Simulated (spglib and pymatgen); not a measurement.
# ErGa$_{3}$ structure problem

Given:

```xyz
8
Lattice="6.1950 0.0000 0.0000 -3.0975 5.3650 0.0000 0.0000 0.0000 4.4771" Properties=species:S:1:pos:R:3 pbc="T T T"
Er     3.0975     1.7883     1.1193
Er     0.0000     3.5767     3.3578
Ga     1.3652     0.7882     3.3578
Ga     1.7323     4.5768     1.1193
Ga     0.0000     1.5764     1.1193
Ga     3.0975     3.7886     3.3578
Ga     4.8298     0.7882     3.3578
Ga    -1.7323     4.5768     1.1193
```

**Question.** Reduce this cell to its standard setting and name the space group.

**Answer.** Hexagonal, point group 6/mmm, Pearson symbol hP8; the primitive cell holds 8 atoms. Sites, in one of the equivalent choices of origin:

Space group P6₃/mmc (No. 194); a = 6.1950 Å, b = 6.1950 Å, c = 4.4771 Å, α = 90.00°, β = 90.00°, γ = 120.00°

```csv
atom,site,symmetry,x,y,z
Er,2d,-6m2,0.6667,0.3333,0.2500
Ga,6h,mm2,0.1469,0.2938,0.2500
```

The structure is the DFT-relaxed one (GGA, GGA+U or r2SCAN) of Materials Project entry mp-1184195. Worked out with spglib and pymatgen to 0.01 Å.
